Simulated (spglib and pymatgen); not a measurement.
Given:

```cif
data_Fe6Sn6Tm
_chemical_formula_sum 'Tm1 Fe6 Sn6'
_space_group_name_H-M_alt 'P 1'
_space_group_IT_number 1
_cell_length_a 5.41200
_cell_length_b 5.41200
_cell_length_c 8.91624
_cell_angle_alpha 90.000
_cell_angle_beta 90.000
_cell_angle_gamma 120.000
loop_
_space_group_symop_operation_xyz
  'x, y, z'
loop_
_atom_site_label
_atom_site_type_symbol
_atom_site_fract_x
_atom_site_fract_y
_atom_site_fract_z
_atom_site_occupancy
Tm1 Tm 0.00000 0.00000 0.00000 1
Fe1 Fe 0.50000 0.00000 0.75438 1
Fe2 Fe 0.50000 0.00000 0.24562 1
Fe3 Fe 0.50000 0.50000 0.75438 1
Fe4 Fe 0.50000 0.50000 0.24562 1
Fe5 Fe 0.00000 0.50000 0.75438 1
Fe6 Fe 0.00000 0.50000 0.24562 1
Sn1 Sn 0.33333 0.66667 0.00000 1
Sn2 Sn 0.66667 0.33333 0.00000 1
Sn3 Sn 0.33333 0.66667 0.50000 1
Sn4 Sn 0.66667 0.33333 0.50000 1
Sn5 Sn 0.00000 0.00000 0.66344 1
Sn6 Sn 0.00000 0.00000 0.33656 1
```

Question: Determine the space group and list the independent atoms.

Answer: Hexagonal, point group 6/mmm, Pearson symbol hP13; the primitive cell holds 13 atoms. Sites, in one of the equivalent choices of origin:

Space group P6/mmm (No. 191); a = 5.4120 Å, b = 5.4120 Å, c = 8.9162 Å, α = 90.00°, β = 90.00°, γ = 120.00°

```tsv
atom	site	symmetry	x	y	z
Tm	1a	6/mmm	0.0000	0.0000	0.0000
Fe	6i	2mm	0.5000	0.5000	0.2456
Sn	2c	-6m2	0.3333	0.6667	0.0000
Sn	2d	-6m2	0.3333	0.6667	0.5000
Sn	2e	6mm	0.0000	0.0000	0.3366
```

Coordinates from mp-1104538 of the Materials Project (computed, not measured). By spglib and pymatgen, symprec 0.01 Å.
